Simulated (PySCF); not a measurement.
The multiplicity is imposed and other spin states were not computed.

## [Zn(NH2)(F)] (charge 0, multiplicity 1)

These are PySCF with PBE-D3(BJ)/def2-TZVP // TPSS-D3(BJ)/def2-SVP values and carry that method's errors.

```yaml
HOMO: -6.24 eV
dipole_moment: 0.557 e·Å
LUMO: -1.95 eV
HOMO–LUMO gap: 4.29 eV
charge on the central atom (Mulliken): 0.55 e
charge on the central atom (meta-Löwdin): 1.20 e
total_energy: -1934.8788 Ha
cost: around 23 core-seconds (rough)
```

```xyz
5

Zn     0.0200    -0.0233    -0.0096
N     -0.6262    -0.9198     1.4435
H     -1.6508    -0.8635     1.5114
H     -0.2735    -0.5321     2.3283
F      0.7153     0.6592    -1.4577
```
